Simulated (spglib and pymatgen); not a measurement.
Space group Cmcm (No. 63); a = 3.8382 Å, b = 10.6638 Å, c = 4.3240 Å, α = β = γ = 90.00°

| atom | site | symmetry | x | y | z |
|---|---|---|---|---|---|
| Pr | 4c | m2m | 0.0000 | 0.6370 | 0.2500 |
| Ni | 4c | m2m | 0.0000 | 0.0693 | 0.7500 |

Question: List all atoms of the conventional cell.

Answer: 8 atoms, in fractional coordinates:

```json
[
 {"atom": "Pr", "x": "0.0000", "y": "0.3630", "z": "0.7500"},
 {"atom": "Pr", "x": "0.0000", "y": "0.6370", "z": "0.2500"},
 {"atom": "Pr", "x": "0.5000", "y": "0.1370", "z": "0.2500"},
 {"atom": "Pr", "x": "0.5000", "y": "0.8630", "z": "0.7500"},
 {"atom": "Ni", "x": "0.0000", "y": "0.0693", "z": "0.7500"},
 {"atom": "Ni", "x": "0.0000", "y": "0.9307", "z": "0.2500"},
 {"atom": "Ni", "x": "0.5000", "y": "0.4307", "z": "0.2500"},
 {"atom": "Ni", "x": "0.5000", "y": "0.5693", "z": "0.7500"}
]
```

The structure is the DFT-relaxed one (GGA, GGA+U or r2SCAN) of Materials Project entry mp-11799. (spglib and pymatgen; tolerance 0.01 Å.)
